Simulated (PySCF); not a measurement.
Method: PBE-D3(BJ)/def2-TZVP // B3LYP-D3(BJ)/def2-TZVP run with PySCF. Gas-phase values, no solvent. One relaxed conformer stands for a flexible species; it need not be the lowest. Excitations are Tamm–Dancoff values on a coarser integration grid. The basis has no diffuse functions, so Rydberg states are missing or too high.

Reference species (SMILES): `[H]/N=C\CO` (N–C–C–O torsion -4°, C–C–O–H torsion -74°) (neutral, multiplicity 1).

```
Property                  Result
----------------------  --------
S1 excitation (TDA)      5.23 eV
HOMO                    -6.08 eV
S1 oscillator strength     0.003
```

Changed species: `[H]/N=C(\C)O` (N–C–O–H torsion 0°).

Predict the effect on the S1 excitation (TDA), HOMO and S1 oscillator strength.

the S1 excitation (TDA) rises by 1.13 eV, to 6.36 eV; the HOMO falls by 0.30 eV, to -6.38 eV; the S1 oscillator strength is nearly the same.
